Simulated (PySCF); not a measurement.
Job for PySCF: D3(BJ) and D4 dispersion corrections on CH4O2Pb (SMILES C[O][Pb][OH]), a point of a torsion scan.

```python
from pyscf import gto
from pyscf.dispersion import dftd3, dftd4

mol = gto.M(
    atom='''
    C    -1.53424255    0.14946758    0.47004233
    O    -0.36018793    0.44038180   -0.19574611
    Pb    1.29224576    0.48370373   -1.37417541
    O     2.38855221   -1.25169849   -0.82368288
    H    -2.40054390    0.39388403   -0.15960800
    H    -1.60285346    0.74356591    1.39080659
    H    -1.59215516   -0.91284411    0.74449063
    H     2.13324282   -1.91110079   -0.18582355
    ''',
    basis='def2-svp',
    charge=0, spin=0, verbose=0, max_memory=1800)
d3, d4 = {}, {}
for xc in ['hf', 'pbe', 'blyp', 'revpbe', 'tpss', 'r2scan', 'b3lyp', 'pbe0', 'bhlyp', 'camb3lyp', 'b2plyp']:
    d3[xc] = float(dftd3.DFTD3Dispersion(mol, xc=xc, version='d3bj', atm=False).get_dispersion()['energy'])
    print(f'D3(BJ) {xc:10s} {d3[xc]:14.8f} Eh')
for xc in ['hf', 'pbe', 'blyp', 'revpbe', 'tpss', 'r2scan', 'b3lyp', 'pbe0', 'bhlyp', 'camb3lyp', 'b2plyp']:
    d4[xc] = float(dftd4.DFTD4Dispersion(mol, xc={'camb3lyp': 'cam-b3lyp'}.get(xc, xc), atm=True).get_dispersion()['energy'])
    print(f'D4     {xc:10s} {d4[xc]:14.8f} Eh')
```

Program output:

```
D3(BJ) hf            -0.03731243 Eh
D3(BJ) pbe           -0.00460310 Eh
D3(BJ) blyp          -0.01031313 Eh
D3(BJ) revpbe        -0.01115435 Eh
D3(BJ) tpss          -0.00601285 Eh
D3(BJ) r2scan        -0.00132681 Eh
D3(BJ) b3lyp         -0.00855586 Eh
D3(BJ) pbe0          -0.00420101 Eh
D3(BJ) bhlyp         -0.00717122 Eh
D3(BJ) camb3lyp      -0.00418402 Eh
D3(BJ) b2plyp        -0.00429845 Eh
D4     hf            -0.01742261 Eh
D4     pbe           -0.00510458 Eh
D4     blyp          -0.01104996 Eh
D4     revpbe        -0.01458700 Eh
D4     tpss          -0.00685590 Eh
D4     r2scan        -0.00121564 Eh
D4     b3lyp         -0.00830020 Eh
D4     pbe0          -0.00434824 Eh
D4     bhlyp         -0.00694462 Eh
D4     camb3lyp      -0.00448444 Eh
D4     b2plyp        -0.00355166 Eh
```

The run finished.

Cost: roughly 0.020 core-seconds.
